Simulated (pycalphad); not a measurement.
Phase fractions of Al-16.5Sn (at.%)

CALPHAD calculation (pycalphad, COST 507 light-alloy database (1999)), 1 atm. The database dates from 1999; later assessments differ in places, in temperatures and in the compounds included. Amounts are mole fractions of atoms.

```json
[
 {"T (K)": "880", "LIQUID": "1.000", "FCC_A1": "-", "BCT_A5": "-"},
 {"T (K)": "840", "LIQUID": "0.313", "FCC_A1": "0.687", "BCT_A5": "-"},
 {"T (K)": "800", "LIQUID": "0.245", "FCC_A1": "0.755", "BCT_A5": "-"},
 {"T (K)": "760", "LIQUID": "0.216", "FCC_A1": "0.784", "BCT_A5": "-"},
 {"T (K)": "720", "LIQUID": "0.199", "FCC_A1": "0.801", "BCT_A5": "-"},
 {"T (K)": "680", "LIQUID": "0.188", "FCC_A1": "0.812", "BCT_A5": "-"},
 {"T (K)": "640", "LIQUID": "0.180", "FCC_A1": "0.820", "BCT_A5": "-"},
 {"T (K)": "600", "LIQUID": "(withheld)", "FCC_A1": "(withheld)", "BCT_A5": "-"},
 {"T (K)": "560", "LIQUID": "0.172", "FCC_A1": "0.828", "BCT_A5": "-"},
 {"T (K)": "520", "LIQUID": "(withheld)", "FCC_A1": "(withheld)", "BCT_A5": "-"},
 {"T (K)": "480", "LIQUID": "-", "FCC_A1": "0.834", "BCT_A5": "0.166"},
 {"T (K)": "440", "LIQUID": "-", "FCC_A1": "0.834", "BCT_A5": "0.166"},
 {"T (K)": "400", "LIQUID": "-", "FCC_A1": "0.835", "BCT_A5": "0.165"},
 {"T (K)": "360", "LIQUID": "-", "FCC_A1": "0.835", "BCT_A5": "0.165"}
]
```

### Question
What belongs in the gaps?

### Answer

- 600, LIQUID: 0.175
- 600, FCC_A1: 0.825
- 520, LIQUID: 0.169
- 520, FCC_A1: 0.831

FCC_A1 is fcc; BCT_A5 is bct (Sn).
